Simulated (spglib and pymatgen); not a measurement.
Simulated powder pattern, Cu Kα, λ = 1.54184 Å (kinematic, ideal powder, no thermal factors, no anomalous dispersion; the 14 strongest lines at most, above 1 %, up to 2θ = 90°):

```json
[
 {"2θ (°)": "13.43", "I/Imax (%)": "35"},
 {"2θ (°)": "23.33", "I/Imax (%)": "26"},
 {"2θ (°)": "24.12", "I/Imax (%)": "76"},
 {"2θ (°)": "24.21", "I/Imax (%)": "54"},
 {"2θ (°)": "24.48", "I/Imax (%)": "93"},
 {"2θ (°)": "24.97", "I/Imax (%)": "100"},
 {"2θ (°)": "27.05", "I/Imax (%)": "52"},
 {"2θ (°)": "28.40", "I/Imax (%)": "89"},
 {"2θ (°)": "29.94", "I/Imax (%)": "38"},
 {"2θ (°)": "31.22", "I/Imax (%)": "47"},
 {"2θ (°)": "33.82", "I/Imax (%)": "29"},
 {"2θ (°)": "34.64", "I/Imax (%)": "48"},
 {"2θ (°)": "37.41", "I/Imax (%)": "26"},
 {"2θ (°)": "42.44", "I/Imax (%)": "41"}
]
```

Q: Which structure gives this pattern?
A) Na2PH3O5, P-1 (No. 2), a = 5.6849 Å, b = 5.7677 Å, c = 8.0524 Å, α = 104.27°, β = 108.56°, γ = 101.69°
B) CaPH5O6, Cc (No. 9), a = 6.4377 Å, b = 15.1388 Å, c = 5.8998 Å, α = γ = 90.00°, β = 119.39°
C) CaP2H2O7, C2/c (No. 15), a = 7.4947 Å, b = 8.1359 Å, c = 9.9019 Å, α = γ = 90.00°, β = 100.72°
D) CaP2H4O8, P-1 (No. 2), a = 5.5798 Å, b = 7.8104 Å, c = 8.3814 Å, α = 111.20°, β = 108.54°, γ = 93.67°

A: D, CaP2H4O8, P-1 (No. 2), a = 5.5798 Å, b = 7.8104 Å, c = 8.3814 Å, α = 111.20°, β = 108.54°, γ = 93.67°

Other candidates: CaPH5O6, DFT-relaxed, Materials Project mp-24389; CaP2H2O7, DFT-relaxed, Materials Project mp-643898; Na2PH3O5, DFT-relaxed, Materials Project mp-644245.

Structure: Materials Project mp-24361, relaxed with DFT. Analysis: spglib and pymatgen, 0.01 Å.
